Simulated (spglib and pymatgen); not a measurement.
Cs2SrV4O12: one structure

```cif
data_Cs2O12SrV4
_chemical_formula_sum 'Cs2 Sr1 V4 O12'
_space_group_name_H-M_alt 'P4/mmm'
_space_group_IT_number 123
_space_group_name_Hall '-P 4 2'
_cell_length_a 8.06973
_cell_length_b 8.06973
_cell_length_c 5.70798
_cell_angle_alpha 90.000
_cell_angle_beta 90.000
_cell_angle_gamma 90.000
loop_
_atom_site_label
_atom_site_type_symbol
_atom_site_symmetry_multiplicity
_atom_site_Wyckoff_symbol
_atom_site_fract_x
_atom_site_fract_y
_atom_site_fract_z
_atom_site_occupancy
Cs1 Cs 2 e 0.00000 0.50000 0.50000 1
Sr1 Sr 1 d 0.50000 0.50000 0.50000 1
V1 V 4 j 0.22240 0.22240 0.00000 1
O1 O 8 r 0.30607 0.30607 0.24159 1
O2 O 4 l 0.00000 0.26201 0.00000 1
```

### Question
Treat the ions as point charges Cs +1, Sr +2, V +5, O -2: what are the Madelung potentials and the lattice sum per formula unit?

### Answer
Ewald energy -866.86 eV per Cs2SrV4O12 (-83640 kJ/mol). Potentials: Cs (2e) -10.15 V, Sr (1d) -27.34 V, V (4j) -50.77 V, O (8r) 23.08 V, O (4l) 34.28 V (zero of potential: the cell average). This is the point-charge term alone, without repulsion, polarisation or covalency.

Coordinates from mp-18160 of the Materials Project (computed, not measured). Analysis: spglib and pymatgen, 0.01 Å.
